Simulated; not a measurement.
Input file for the program: R-B97M-V/def2-TZVPP on C3H6OSi (SMILES C=C=CO[SiH3]).

Input for the program:
```yaml
crystal:
  periodic: [false, false, false]
  atoms:
    - {symbol: C, position_ang: [2.01132355, 0.50033414, 0.61665327]}
    - {symbol: C, position_ang: [1.15506894, 0.28970385, -0.34085852]}
    - {symbol: C, position_ang: [0.30383508, 0.08036082, -1.30887580]}
    - {symbol: O, position_ang: [-1.01702818, -0.25080122, -1.15553046]}
    - {symbol: Si, position_ang: [-1.77794947, -0.44531039, 0.31257325]}
    - {symbol: H, position_ang: [2.16176943, 1.48898458, 1.03982369]}
    - {symbol: H, position_ang: [2.61057029, -0.30390783, 1.03287802]}
    - {symbol: H, position_ang: [0.59511786, 0.15725625, -2.34958120]}
    - {symbol: H, position_ang: [-3.16905878, -0.79174916, -0.03377228]}
    - {symbol: H, position_ang: [-1.72933232, 0.80891973, 1.09681003]}
    - {symbol: H, position_ang: [-1.14431638, -1.53379078, 1.08988001]}
basis:
  gaussian:
    orbitals: def2-TZVPP
hamiltonian:
  xc: {name: B97M-V}
scf: {lower_state_search: off}
```

Output:

```
WARN dft: RAYON_NUM_THREADS=4 ignored (pool sized by the plan → 4); use --threads N
Functional definition: B97M-V
these checks for a lower state are left out or cut short: stability, starts, cluster_reference, orbital_swaps, neighbouring_geometries, increment
integrals: 0.19 GiB planned
1333 factors; their error is unknown
mean field: 1.40 GiB planned
mean field evaluation 1: about -13124.3824 eV, gradient 5.8e1 eV
mean field evaluation 2: about -13116.3528 eV, gradient 8.3e1 eV
mean field evaluation 4: about -13131.8774 eV, gradient 7.8e0 eV
mean field evaluation 8: about -13132.0388 eV, gradient 2.7e-1 eV
mean field evaluation 16: about -13132.0032 eV, gradient 4.3e-4 eV
mean field -13132.00321785 eV, -482.5922170646 hartree, gradient 8.1e-6 eV, S^2 0.000000; 0 other end points of the search recorded, 0 dependent functions left out
reference -13132.00328576 eV, -482.5922195603 hartree; 23, 23 occupied and 227, 227 virtual orbitals, 1333 factors
Total energy: -13132.00328576 eV, -482.5922195603 hartree
Checks for a lower state left out: stability, starts, cluster_reference, orbital_swaps, neighbouring_geometries, increment
```

The calculation finished and met its thresholds.

Cost: roughly 9 core-seconds.
